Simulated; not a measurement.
# A homologous series of junctions, from chain of 1 furan ring with methyl sulfide ends, between Au (111) faces with adatoms

Wanted: G and thermopower along the series, and a fit against length.

Program: an electronic-structure code. Level of theory: DFT PBE, plane waves, PAW; relaxation of a junction, electrodes held but for their tips, in the first sound run; inputs show where later runs differ. Results are calculated unless marked as measured.

## Step 1: The starting structure

The cell holds 91 atoms: 74 Au, 2 S, 6 C, 1 O and 8 H. Cell: a = 8.825 Å, b = 8.825 Å, c = 29.793 Å, α = 90.0°, β = 90.0°, γ = 60.0°. Electrodes: Au (111) 3x3 face with an adatom; the apex atoms were set 8.513 Å apart; the free molecule is CSc1ccc(SC)o1. Regions: lower lead, 37 atoms (37 Au); bridge, 17 atoms (2 S, 6 C, 1 O and 8 H); upper lead, 37 atoms (37 Au). The structure is stacked along c, and the current runs across the ab planes.

## Step 2: Relaxing the junction, 91 atoms, molecule oligofuran 1, methyl sulfide ends, units 1

The bridge and the electrodes' tips relax, while 72 atoms stay at the lead's spacing, so that the ends still repeat as a lead.

File input.yaml:

```yaml
crystal:
  lattice:
    - [8.8246926292, 0.0, 0.0]
    - [4.4123463146, 7.6424079975, 0.0]
    - [0.0, 0.0, 29.7930809878]
  atoms:
    - { symbol: Au, position: [0.722222222, 0.722222222, 0.0] }
    - { symbol: Au, position: [0.722222222, 0.055555556, 0.0] }
    - { symbol: Au, position: [0.722222222, 0.388888889, 0.0] }
    - { symbol: Au, position: [0.055555556, 0.722222222, 0.0] }
    - { symbol: Au, position: [0.055555556, 0.055555556, 0.0] }
    - { symbol: Au, position: [0.055555556, 0.388888889, 0.0] }
    - { symbol: Au, position: [0.388888889, 0.722222222, 0.0] }
    - { symbol: Au, position: [0.388888889, 0.055555556, 0.0] }
    - { symbol: Au, position: [0.388888889, 0.388888889, 0.0] }
    - { symbol: Au, position: [0.833333333, 0.833333333, 0.080615265] }
    - { symbol: Au, position: [0.833333333, 0.166666667, 0.080615265] }
    - { symbol: Au, position: [0.833333333, 0.5, 0.080615265] }
    - { symbol: Au, position: [0.166666667, 0.833333333, 0.080615265] }
    - { symbol: Au, position: [0.166666667, 0.166666667, 0.080615265] }
    - { symbol: Au, position: [0.166666667, 0.5, 0.080615265] }
    - { symbol: Au, position: [0.5, 0.833333333, 0.080615265] }
    - { symbol: Au, position: [0.5, 0.166666667, 0.080615265] }
    - { symbol: Au, position: [0.5, 0.5, 0.080615265] }
    - { symbol: Au, position: [0.944444444, 0.944444444, 0.16123053] }
    - { symbol: Au, position: [0.944444444, 0.277777778, 0.16123053] }
    - { symbol: Au, position: [0.944444444, 0.611111111, 0.16123053] }
    - { symbol: Au, position: [0.277777778, 0.944444444, 0.16123053] }
    - { symbol: Au, position: [0.277777778, 0.277777778, 0.16123053] }
    - { symbol: Au, position: [0.277777778, 0.611111111, 0.16123053] }
    - { symbol: Au, position: [0.611111111, 0.944444444, 0.16123053] }
    - { symbol: Au, position: [0.611111111, 0.277777778, 0.16123053] }
    - { symbol: Au, position: [0.611111111, 0.611111111, 0.16123053] }
    - { symbol: Au, position: [0.055555556, 0.055555556, 0.241845795] }
    - { symbol: Au, position: [0.055555556, 0.388888889, 0.241845795] }
    - { symbol: Au, position: [0.055555556, 0.722222222, 0.241845795] }
[... 55 atom lines left out ...]
    - { symbol: Au, position: [0.944444444, 0.611111111, 0.919384735] }
    - { symbol: Au, position: [0.944444444, 0.944444444, 0.919384735] }
    - { symbol: Au, position: [0.944444444, 0.277777778, 0.919384735] }
    - { symbol: Au, position: [0.277777778, 0.611111111, 0.919384735] }
    - { symbol: Au, position: [0.277777778, 0.944444444, 0.919384735] }
    - { symbol: Au, position: [0.277777778, 0.277777778, 0.919384735] }
kpoints:
  mp_grid: { grid: [2, 2, 1] }
scf:
  occupations: { method: fermi_dirac, width: 0.1 }
hamiltonian:
  xc: pbe
relax:
  constraints:
    - { sites: [0, 1, 2, 3, 4, 5, 6, 7, 8, 9, 10, 11, 12, 13, 14, 15, 16, 17, 18, 19, 20, 21, 22, 23, 24, 25, 26, 27, 28, 29, 30, 31, 32, 33, 34, 35, 55, 56, 57, 58, 59, 60, 61, 62, 63, 64, 65, 66, 67, 68, 69, 70, 71, 72, 73, 74, 75, 76, 77, 78, 79, 80, 81, 82, 83, 84, 85, 86, 87, 88, 89, 90] }
  f_tol: 0.05
  max_steps: 35
```

Command:

```sh
dft run input.yaml --threads 16 --pin off --max-ram 61440MiB --backend cuda --events-out ev --progress --plain --runs-dir out --max-vram 78GiB
```

Numbers of over 12 decimals in the logs are rounded to 6 here.

Output:

```text
Warning: the atoms were moved onto the symmetric positions of the space group found under crystal.symmetry.tolerance 1.0e-5 (fractional; no operation is sought that the atoms, as they stand in a round, miss by more than twice it, and no atom is moved by as much as it), and the run uses the moved positions. Before a round's move an operation carried an atom to 2.17e-5 Å from where it should land, the largest such dist [...]
[...]
SCF 1 converged in 7 iterations: F = -977045.011618 eV  dr2 = 5.78e-5
[...]
relax step   2: F+E_penalty+E_count = -977045.07387842 eV  Δ(F+E_penalty+E_count) = -6.226e-2 eV  max|allowed force component| = 7.561e-1 eV/Å  Δτ_max = 0.1830 Å  (6 SCF iters, dr2 threshold 6.38e-5 eV, accepted)
[...]
SCF 4 converged in 5 iterations: F = -977045.145492 eV  dr2 = 1.51e-5
[...]
relax step   5: F+E_penalty+E_count = -977045.14801533 eV  Δ(F+E_penalty+E_count) = -2.523e-3 eV  max|allowed force component| = 5.141e-2 eV/Å  Δτ_max = 0.0584 Å  (8 SCF iters, accepted)
[...]
SCF 7 converged in 8 iterations: F = -977045.151793 eV  dr2 = 4.07e-8
[...]
relax step   8: F+E_penalty+E_count = -977045.15825341 eV  Δ(F+E_penalty+E_count) = -6.461e-3 eV  max|allowed force component| = 5.363e-2 eV/Å  Δτ_max = 0.1962 Å  (7 SCF iters, dr2 threshold 3.01e-6 eV, accepted)
[...]
relax step  11: F+E_penalty+E_count = -977045.18889812 eV  Δ(F+E_penalty+E_count) = -9.870e-3 eV  max|allowed force component| = 2.361e-1 eV/Å  Δτ_max = 0.1942 Å  (6 SCF iters, dr2 threshold 2.55e-5 eV, accepted)
[...]
relax step  14: F+E_penalty+E_count = -977045.21193292 eV  Δ(F+E_penalty+E_count) = -8.253e-3 eV  max|allowed force component| = 2.658e-1 eV/Å  Δτ_max = 0.1762 Å  (6 SCF iters, dr2 threshold 7.82e-5 eV, accepted)
[...]
SCF 16 converged in 6 iterations: F = -977045.228269 eV  dr2 = 1.49e-5
[...]
relax step  17: F+E_penalty+E_count = -977045.22955412 eV  Δ(F+E_penalty+E_count) = -1.285e-3 eV  max|allowed force component| = 2.929e-2 eV/Å  Δτ_max = 0.0690 Å  (8 SCF iters, accepted)
[...]
SCF converged after 8 iterations
[...]
- { symbol: Au, position: [0.388889, 0.722222, 0.241846] }
    - { symbol: Au, position: [0.722222, 0.055556, 0.241846] }
    - { symbol: Au, position: [0.722222, 0.388888889, 0.241846] }
    - { symbol: Au, position: [0.722222, 0.722222, 0.241846] }
    - { symbol: Au, position: [0.508347, 0.499468, 0.315201] }
    - { symbol: S, position: [0.366240, 0.676287, 0.380440] }
    - { symbol: C, position: [0.500880, 0.766117, 0.399460] }
    - { symbol: C, position: [0.342399, 0.581088, 0.429134] }
    - { symbol: C, position: [0.206982, 0.553068, 0.440151] }
    - { symbol: C, position: [0.260050, 0.446932, 0.479234] }
    - { symbol: C, position: [0.423487, 0.418912, 0.490250] }
    - { symbol: O, position: [0.476772, 0.5, 0.459692] }
    - { symbol: S, position: [0.542526, 0.323713, 0.538945] }
    - { symbol: C, position: [0.766997, 0.233883, 0.519925] }
    - { symbol: H, position: [0.627342, 0.662494, 0.411796] }
    - { symbol: H, position: [0.430470, 0.864257, 0.425520] }
    - { symbol: H, position: [0.520234, 0.827681, 0.369727] }
    - { symbol: H, position: [0.085900, 0.601248, 0.421525] }
    - { symbol: H, position: [0.187148, 0.398752, 0.497860] }
    - { symbol: H, position: [0.789836, 0.337506, 0.507589] }
    - { symbol: H, position: [0.847915, 0.172319, 0.549657] }
    - { symbol: H, position: [0.794726, 0.135743, 0.493864] }
    - { symbol: Au, position: [0.507815, 0.500532, 0.604184] }
    - { symbol: Au, position: [0.277778, 0.277778, 0.677539] }
    - { symbol: Au, position: [0.277777778, 0.611111, 0.677539] }
    - { symbol: Au, position: [0.277778, 0.944444, 0.677539] }
    - { symbol: Au, position: [0.611111, 0.277778, 0.677539] }
    - { symbol: Au, position: [0.611111111, 0.611111, 0.677539] }
    - { symbol: Au, position: [0.611111, 0.944444, 0.677539] }
    - { symbol: Au, position: [0.944444, 0.277778, 0.677539] }
    - { symbol: Au, position: [0.944444, 0.611111, 0.677539] }
    - { symbol: Au, position: [0.944444, 0.944444, 0.677539] }
    - { symbol: Au, position: [0.388889, 0.388888889, 0.758154] }
    - { symbol: Au, position: [0.388889, 0.722222, 0.758154] }
    - { symbol: Au, position: [0.388889, 0.055556, 0.758154] }
    - { symbol: Au, position: [0.722222, 0.388888889, 0.758154] }
    - { symbol: Au, position: [0.722222, 0.722222, 0.758154] }
    - { symbol: Au, position: [0.722222, 0.055556, 0.758154] }
    - { symbol: Au, position: [0.055556, 0.388888889, 0.758154] }
    - { symbol: Au, position: [0.055556, 0.722222, 0.758154] }
    - { symbol: Au, position: [0.055556, 0.055556, 0.758154] }
    - { symbol: Au, position: [0.500000, 0.5, 0.838769] }
    - { symbol: Au, position: [0.5, 0.833333, 0.838769] }
    - { symbol: Au, position: [0.5, 0.166667, 0.838769] }
    - { symbol: Au, position: [0.833333, 0.5, 0.838769] }
    - { symbol: Au, position: [0.833333, 0.833333, 0.838769] }
    - { symbol: Au, position: [0.833333333, 0.166667, 0.838769] }
    - { symbol: Au, position: [0.166666667, 0.5, 0.838769] }
    - { symbol: Au, position: [0.166666667, 0.833333, 0.838769] }
    - { symbol: Au, position: [0.166667, 0.166667, 0.838769] }
    - { symbol: Au, position: [0.611111111, 0.611111, 0.919385] }
    - { symbol: Au, position: [0.611111, 0.944444, 0.919385] }
    - { symbol: Au, position: [0.611111, 0.277778, 0.919385] }
    - { symbol: Au, position: [0.944444, 0.611111, 0.919385] }
    - { symbol: Au, position: [0.944444, 0.944444, 0.919385] }
    - { symbol: Au, position: [0.944444, 0.277778, 0.919385] }
    - { symbol: Au, position: [0.277777778, 0.611111, 0.919385] }
    - { symbol: Au, position: [0.277778, 0.944444, 0.919385] }
    - { symbol: Au, position: [0.277778, 0.277778, 0.919385] }
```

It took 34 s on 1 × NVIDIA GB200 with 16 threads of Arm Neoverse V2, shared host; peak memory 1.8 GiB; 90 s of CPU time.

The steps of the relaxation:

```csv
step,energy less that of the first step (eV),largest force component (eV/Å)
1,0.0000,1.0106
2,-0.0623,0.7561
3,-0.1256,0.3127
4,-0.1339,0.1222
5,-0.1364,0.0514
6,-0.1381,0.0747
7,-0.1402,0.0640
8,-0.1466,0.0536
9,-0.1561,0.0949
10,-0.1674,0.1598
11,-0.1773,0.2361
12,-0.1854,0.2629
13,-0.1921,0.2796
14,-0.2003,0.2658
15,-0.2074,0.2112
16,-0.2167,0.0628
17,-0.2179,0.0293
18,-0.2188,0.0199
```

The atoms that moved most (Å):

```csv
atom,dx,dy,dz,length
H48,-1.605,1.076,0.128,1.936
H54,-1.605,-1.076,-0.128,1.936
H53,-1.219,-0.800,-0.223,1.475
H49,-1.219,0.800,0.223,1.475
H47,-0.758,1.073,0.623,1.454
H52,-0.758,-1.073,-0.623,1.454
C39,-1.125,0.812,0.287,1.417
C46,-1.125,-0.812,-0.287,1.417
```

Numbers from this step:

- energy at zero smearing: -977044.6242 eV

The largest force component on a free atom ends at 0.020 eV/Å, under the limit of 0.05. The apex atoms end 8.61 Å apart, and their nearest bridge atoms lie at 2.41 Å (Au–S) and 2.41 Å (Au–S).

## Step 3: The open system, 91 atoms, molecule oligofuran 1, methyl sulfide ends, units 1

This step: DFT PBE, plane waves, PAW; transmission of a junction between electrodes.

The cell is now read as a scatterer between two semi-infinite leads, named by two sites one period apart. The scattering states in its self-consistent potential are matched to the leads' states at each energy. A mesh across the current samples the surface zone of the faces.

File input.yaml:

```yaml
crystal:
  lattice:
    - [8.8246926292, 0.0, 0.0]
    - [4.4123463146, 7.6424079975, 0.0]
    - [0.0, 0.0, 29.7930809878]
  atoms:
    - { symbol: Au, position: [0.722222222, 0.722222222, 7.6e-09] }
    - { symbol: Au, position: [0.722222222, 0.055555556, 7.6e-09] }
    - { symbol: Au, position: [0.722222222, 0.388888889, 7.6e-09] }
    - { symbol: Au, position: [0.055555556, 0.722222222, 7.6e-09] }
    - { symbol: Au, position: [0.0555555555, 0.055555556, 7.6e-09] }
    - { symbol: Au, position: [0.0555555555, 0.388888889, 7.6e-09] }
    - { symbol: Au, position: [0.388888889, 0.722222222, 7.6e-09] }
    - { symbol: Au, position: [0.3888888885, 0.055555556, 7.6e-09] }
    - { symbol: Au, position: [0.388888889, 0.388888889, 7.6e-09] }
    - { symbol: Au, position: [0.8333333335, 0.833333333, 0.0806152726] }
    - { symbol: Au, position: [0.833333333, 0.166666667, 0.0806152726] }
    - { symbol: Au, position: [0.833333333, 0.5, 0.0806152726] }
    - { symbol: Au, position: [0.166666667, 0.833333333, 0.0806152726] }
    - { symbol: Au, position: [0.1666666665, 0.166666667, 0.0806152726] }
    - { symbol: Au, position: [0.166666667, 0.5, 0.0806152726] }
    - { symbol: Au, position: [0.5, 0.833333333, 0.0806152726] }
    - { symbol: Au, position: [0.5, 0.166666667, 0.0806152726] }
    - { symbol: Au, position: [0.5, 0.5, 0.0806152726] }
    - { symbol: Au, position: [0.9444444445, 0.944444444, 0.1612305376] }
    - { symbol: Au, position: [0.944444444, 0.277777778, 0.1612305376] }
    - { symbol: Au, position: [0.9444444445, 0.611111111, 0.1612305376] }
    - { symbol: Au, position: [0.277777778, 0.944444444, 0.1612305376] }
    - { symbol: Au, position: [0.277777778, 0.277777778, 0.1612305376] }
    - { symbol: Au, position: [0.277777778, 0.611111111, 0.1612305376] }
    - { symbol: Au, position: [0.6111111115, 0.944444444, 0.1612305376] }
    - { symbol: Au, position: [0.611111111, 0.277777778, 0.1612305376] }
    - { symbol: Au, position: [0.611111111, 0.611111111, 0.1612305376] }
    - { symbol: Au, position: [0.0555555555, 0.055555556, 0.2418458026] }
    - { symbol: Au, position: [0.0555555555, 0.388888889, 0.2418458026] }
    - { symbol: Au, position: [0.055555556, 0.722222222, 0.2418458026] }
[... 55 atom lines left out ...]
    - { symbol: Au, position: [0.9444444445, 0.611111111, 0.9193847426] }
    - { symbol: Au, position: [0.9444444445, 0.944444444, 0.9193847426] }
    - { symbol: Au, position: [0.944444444, 0.277777778, 0.9193847426] }
    - { symbol: Au, position: [0.277777778, 0.611111111, 0.9193847426] }
    - { symbol: Au, position: [0.277777778, 0.944444444, 0.9193847426] }
    - { symbol: Au, position: [0.277777778, 0.277777778, 0.9193847426] }
kpoints:
  mp_grid: { grid: [4, 4, 1] }
scf:
  occupations: { method: fermi_dirac, width: 0.1 }
hamiltonian:
  xc: pbe
output:
  transmission: { leads: [[82, 0]], e_range: [-0.7, 0.7], de: 0.035, kmesh: [4, 4] }
  dos: { projected: true, e_range: [-5, 4] }
  write_potential: true
  write_density: true
  volumetric_format: npy
```

Output:

```text
[...]
Crystal: 91 atoms, lattice volume = 2009.302 Å³
Basis set: ecut = 420 eV, 39309 PW (Γ)
Bands: 874, of which v1, the nominal top of the filled ones, is band 728 counted from 1 (727 counted from 0)
Symmetry: 2 space group operations
[...]
k-points: 7 of 16 (time reversal used)
[...]
SCF iter   1: F=—  HF=-977047.717909 eV  |F-HF|=—  |Δ(HF+E_count)|=         —  Δρ=4.28e-3  dr2=9.73e0  ethr=1.77e-3  ⟨swp⟩=6.0  Hψ=23411  notcnv=0  defer=90
[...]
SCF iter   9: F=-977047.381169 eV  HF=-977047.381169 eV  |F-HF|=1.93e-8  |Δ(HF+E_count)|=   1.85e-8  Δρ=1.24e-6  dr2=4.63e-8  ethr=6.87e-12  ⟨swp⟩=13.0  Hψ=26899  notcnv=0
SCF 1 converged in 9 iterations: F = -977047.381169 eV  dr2 = 4.63e-8
[...]
transmission: 47 of 470 steps passed
transmission: 97 of 470 steps passed
transmission: 143 of 470 steps passed
[...]
SCF converged after 9 iterations
[...]
--- Transmission ---
  basis      : 595 plane waves across, 47 finite elements along
  points     : 10, standing for a mesh of 4 x 4
  on the GPU : 10 of these points
  filling    : by the input's occupations and mesh, since the crystals that have channels conduct as metals do. If one of these is a semiconductor, that mesh has misplaced its level
  energies   : 41 from -0.700000 to 0.700000 eV about the Fermi level, 0.035000 eV apart; the leads are filled to 0.000000 eV, and channels, transmission and decay are at 0.000000 eV
  crystal 0  : Au9, at the sites [82, 0], period 2.4018 Å, over 19.21 Å; its Hamiltonian steps by up to 25.2 meV: too much for a lead, lay more layers or, if its atoms are ordered, name the step of that order
    offset         : up to 0.0000 Å between an atom of the period and one for which it stands
    filled         : 0.3 meV under the level at which it is neutral
    channels       : 7.687500e0 a spin
    conductance    : 8.8225e14 S/m² at 300 K; may be off by some 0.0 % by where its bands' edges are placed, 11.5 % from the k-mesh, 0.0 % from the distance to neutral
  junction   : crystal 0 to crystal 0, -0.50 to 26.89 Å
    transmission   : 7.209005e-2 a spin
    conductance    : 8.3593e12 S/m² at 300 K (5.7025e12 on every other point, 8.1831e12 on every other energy)
    error estimate : 2.1 % from the energy spacing and 5.1 % from band edges of the leads and from resonances (wavevectors taken as independent; lower de), 66.0 % from the k-mesh, 17.4 % from the steps of its leads' Hamiltonians or their offsets (lay more layers), 0.0 % from the distance to neutral
    resistance     : 1.1849e-1 Ω µm² beyond half of each lead's own
```

Run time: 3.2 min. Hardware: 1 × NVIDIA GB200 with 16 threads; peak memory 16 GiB; 24 min of CPU time.

The column dr2 measures how far the density is from self-consistency, as an energy; F and HF (Harris–Foulkes) agree once it is small.

This step gave:

```
energy at zero smearing                                      : -977046.8994 eV
transmission at the energy nearest the Fermi level, one spin : 0.07209
step of the lead's Hamiltonian                               : 25.2 meV
conductance of the junction                                  : 0.07276 G₀
conductance of the bulk lead, a 3×3 cell, mean over the mesh : 7.679 G₀
channels of the bulk lead, one spin, mean over the mesh      : 7.688
```

Transmission, one spin against energy, zero at the Fermi level:

```csv
energy (eV),"transmission, one spin"
-0.700,0.0743
-0.665,0.0776
-0.630,0.0822
-0.595,0.0888
-0.560,0.0969
-0.525,0.104
-0.490,0.105
-0.420,0.0805
-0.385,0.0694
-0.350,0.0654
-0.315,0.0649
-0.280,0.0648
-0.245,0.0652
-0.210,0.0657
-0.175,0.0663
-0.140,0.0669
-0.105,0.0675
-0.070,0.0689
-0.035,0.0702
0.000,0.0721
0.035,0.0743
0.070,0.0783
0.105,0.0818
0.140,0.0886
0.175,0.100
0.210,0.150
0.245,0.0967
0.280,0.0512
0.315,0.0411
0.350,0.0394
0.385,0.0395
0.420,0.0401
0.490,0.0421
0.525,0.0435
0.560,0.0448
0.595,0.0465
0.630,0.0484
0.665,0.0506
0.700,0.0528
```

Table of open channels of the lead, one spin by energy, zero at the Fermi level:

```csv
energy (eV),"open channels of the lead, one spin"
-0.700,5.69
-0.665,5.81
-0.630,5.81
-0.595,5.81
-0.560,5.81
-0.525,5.81
-0.490,5.81
-0.420,6.56
-0.385,6.56
-0.350,6.56
-0.315,7.31
-0.280,7.69
-0.245,7.69
-0.210,7.69
-0.175,7.69
-0.140,7.69
-0.105,7.69
-0.070,7.69
-0.035,7.69
0.000,7.69
0.035,7.69
0.070,7.69
0.105,7.69
0.140,7.69
0.175,7.69
0.210,7.69
0.245,7.31
0.280,7.31
0.315,7.31
0.350,7.31
0.385,7.31
0.420,7.31
0.490,7.31
0.525,7.31
0.560,7.31
0.595,7.31
0.630,7.31
0.665,7.31
0.700,7.31
```

The planar mean of the electrostatic potential energy, less the Fermi level oscillates, so the rows of the table below give means over windows of 1 Å about each position, cut where the curve ends. Its maxima inside the range that stand out by 2 % of the span (Å: eV): 1.2: 0.923, 3.7: 0.638, 6.0: 0.917, 8.8: 2.91, 10.3: 3.31, 13.6: 1.23, 17.0: 3.32, 18.8: 3.00, 21.3: 0.854, 23.8: 0.898, 26.2: 0.909, 28.5: 0.515. Its minima: 2.5: -15.8, 4.8: -16.2, 7.2: -16.0, 9.4: 2.30, 12.8: 0.277, 14.7: 0.384, 17.9: 2.29, 20.3: -15.9, 22.5: -16.1, 25.0: -16.2, 27.4: -16.2.

The planar mean of the electrostatic potential energy, less the Fermi level by z; means over each step:

z (Å), planar mean of the electrostatic potential energy, less the Fermi level (eV) and a bar from the least value:
```
        0      -13.8 
        1       -2.7 ####################
        2      -10.8 ######
        3       -7.8 ###########
        4       -4.9 ################
        5      -13.1 #
        6       -1.7 ######################
        7      -12.7 ##
        8       -4.2 #################
        9        2.6 #############################
       10        2.8 ##############################
       11        2.1 ############################
       12        0.9 ##########################
       13        0.6 ##########################
       14        0.9 ##########################
       15        0.7 ##########################
       16        1.4 ###########################
       17        2.9 ##############################
       18        2.5 #############################
       19        1.0 ##########################
       20      -12.9 ##
       21       -4.6 #################
       22       -8.1 ##########
       23      -10.7 ######
       24       -2.7 ####################
       25      -14.0 
       26       -2.5 ####################
       27      -10.9 #####
       28       -7.7 ###########
       29       -5.0 ################
```

By hand: the program gives 8.3593 × 10^12 S/m² over the cell's cross-section of 67.44 Å² = 6.744 × 10^-19 m², so one cell conducts 5.638 × 10^-6 S. Divided by G0 = 2e²/h = 7.748 × 10^-5 S this is 0.0728 G0, a resistance of 177 kΩ.

The conductance is 0.0728 G₀. The value hangs on where a semilocal functional puts the molecule's levels, which is known only roughly. The lead's Hamiltonian steps by 25.2 meV, which the program calls too much for a lead. The largest term of the program's error estimate is 66 %, from the k-mesh.

(Continued in part 2 of 3.)

[Logs are printed without paths, hosts, clocks, repeated set-up lines and the standing remarks that a program may print on its own settings, such as how far it seeks lower states.]

[Hosts, paths, dates, database ids (printed as entryN), source tags and the programs' standing remarks are cut or masked in the printed files.]
